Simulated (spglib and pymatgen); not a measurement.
```cif
data_P4Ru4Tb2
_chemical_formula_sum 'Tb2 P4 Ru4'
_space_group_name_H-M_alt 'I4/mmm'
_space_group_IT_number 139
_space_group_name_Hall '-I 4 2'
_cell_length_a 4.03775
_cell_length_b 4.03775
_cell_length_c 9.55629
_cell_angle_alpha 90.000
_cell_angle_beta 90.000
_cell_angle_gamma 90.000
loop_
_atom_site_label
_atom_site_type_symbol
_atom_site_symmetry_multiplicity
_atom_site_Wyckoff_symbol
_atom_site_fract_x
_atom_site_fract_y
_atom_site_fract_z
_atom_site_occupancy
Tb1 Tb 2 a 0.00000 0.00000 0.00000 1
P1 P 4 e 0.00000 0.00000 0.37396 1
Ru1 Ru 4 d 0.00000 0.50000 0.25000 1
```

Q: Describe the stacking of atomic layers parallel to (110) and the surface mesh of an ideal cut.

A: Surface mesh 5.566 Å × 5.566 Å, angle 118.3°, area 27.28 Å². The stacking repeats (up to a lateral shift) every 2.855 Å. Layers (atoms within 0.1 Å grouped), per mesh:

```csv
layer,height (Å),atoms,gap to next (Å)
1,0.00,Ru2,1.43
2,1.43,P2 Tb,1.43
```

The structure is the DFT-relaxed one (GGA, GGA+U or r2SCAN) of Materials Project entry mp-570554. Analysis: spglib and pymatgen, 0.01 Å.
